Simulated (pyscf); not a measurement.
8 transition-metal steps of one kind (four-centre exchange, closed-shell): reaction energy in eV, from the separated reactants or the lowest minimum found. Optimised with ωB97X-D3(BJ)/def2-SVP in PySCF. Functionals in def2-TZVP; the last column is ωB97M-D3(BJ)/def2-TZVP. Rows were drawn at random from the steps of this kind and element class whose saddle was verified and whose references are stable.

```csv
step,PBE,PBE0-D3(BJ),r²SCAN,ωB97M-D3(BJ)
`[O]=[Cr](=[O])([OH])[Cl]` + `[ClH]` → `[O]=[Cr](=[O])([Cl])[Cl]` + `[OH2]`,-0.19,-0.24,-0.18,-0.18
`[CH3][Cd][CH3]` + `[OH2]` -> `[CH3][Cd][OH]` + `[CH4]`,…,-0.44,-0.55,-0.47
`[OH][Ti]([Cl])([Cl])[Cl]` + `[OH][SiH3]` → `[OH][SiH2][O][Ti]([Cl])([Cl])[Cl]` + `[H][H]`,-1.07,-1.17,-1.24,-1.20
`[O]=[CrH](=[O])[Cl]` + `[ClH]` → `[O]=[Cr](=[O])([Cl])[Cl]` + `[H][H]`,-0.96,-0.80,-1.03,-0.59
`[CH3][CH2][ZnH]` + `[SH2]` → `[CH3][CH3]` + `[SH][ZnH]`,…,-1.40,-1.42,-1.37
`[CH3][Re](=[O])(=[O])=[O]` + `[H][H]` -> `[CH4]` + `[O]=[ReH](=[O])=[O]`,-0.20,-0.19,-0.14,-0.27
`[F][TiH]([Cl])[Cl]` + `[ClH]` -> `[F][Ti]([Cl])([Cl])[Cl]` + `[H][H]`,-1.75,-1.67,-1.84,-1.50
`[F][B]([F])[Cl]` + `[F][Ti]([Cl])([Cl])[Cl]` -> `[F][B]([F])[F]` + `[Cl][Ti]([Cl])([Cl])[Cl]`,-0.36,-0.47,-0.44,-0.42
```

**Question.** Some entries are withheld; supply them.

**Answer.** 
- `[CH3][Cd][CH3]` + `[OH2]` -> `[CH3][Cd][OH]` + `[CH4]`, PBE: -0.51
- `[CH3][CH2][ZnH]` + `[SH2]` → `[CH3][CH3]` + `[SH][ZnH]`, PBE: -1.36

Differences from the last column (eV): PBE: mean -0.05, median 0.00, mean size 0.12, lower in 4 of 8; PBE0-D3(BJ): mean -0.04, median -0.04, mean size 0.08, lower in 5 of 8; r²SCAN: mean -0.10, median -0.04, mean size 0.13, lower in 6 of 8. PBE is closest for row 1 (0.01 eV apart) and farthest for row 4 (0.37 eV). PBE, r²SCAN and M06-2X carry no added dispersion term. The last column is a level with limits of its own. Elements up to Kr have no core potential and no relativistic terms here. Elements past Kr carry the def2 core potentials, without spin-orbit coupling.
